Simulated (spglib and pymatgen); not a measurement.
Space group Fm-3m (No. 225); a = 12.0453 Å, b = 12.0453 Å, c = 12.0453 Å, α = 90.00°, β = 90.00°, γ = 90.00°

```tsv
atom	site	symmetry	x	y	z
Hf	24e	4m.m	0.0000	0.0000	0.3097
Ga	32f	.3m	0.1196	0.1196	0.1196
Ga	32f	.3m	0.3379	0.3379	0.3379
Ni	4a	m-3m	0.0000	0.0000	0.0000
Ni	24d	m.mm	0.0000	0.2500	0.2500
```

Primitive lattice vectors (Å):
```
0.0000  6.0226  6.0226
6.0226  0.0000  6.0226
6.0226  6.0226  0.0000
```

Problem. Compute the reciprocal basis b1, b2, b3 (a_i·b_j = 2π δ_ij).

Solution. rows in 1/Å:
```
-0.5216   0.5216   0.5216
 0.5216  -0.5216   0.5216
 0.5216   0.5216  -0.5216
```

Zone volume 0.5677 Å⁻³.

Problem. Reduce the Γ-centred 7×7×7 Monkhorst–Pack mesh by symmetry and time reversal: how many points are left?

Solution. 20 of 343.

Problem. Give a standard band path and its points in this reciprocal basis.

Solution. One answer among several that fit: the path of Hinuma et al. (seekpath, lattice type cF2): Γ–X, X–U, K–Γ, Γ–L, L–W, W–X.

| point | k1 | k2 | k3 |
|---|---|---|---|
| Γ | 0.0000 | 0.0000 | 0.0000 |
| X | 0.5000 | 0.0000 | 0.5000 |
| U | 0.6250 | 0.2500 | 0.6250 |
| K | 0.3750 | 0.3750 | 0.7500 |
| L | 0.5000 | 0.5000 | 0.5000 |
| W | 0.5000 | 0.2500 | 0.7500 |

The structure is the DFT-relaxed one (GGA, GGA+U or r2SCAN) of Materials Project entry mp-1193078. By spglib and pymatgen, symprec 0.01 Å.
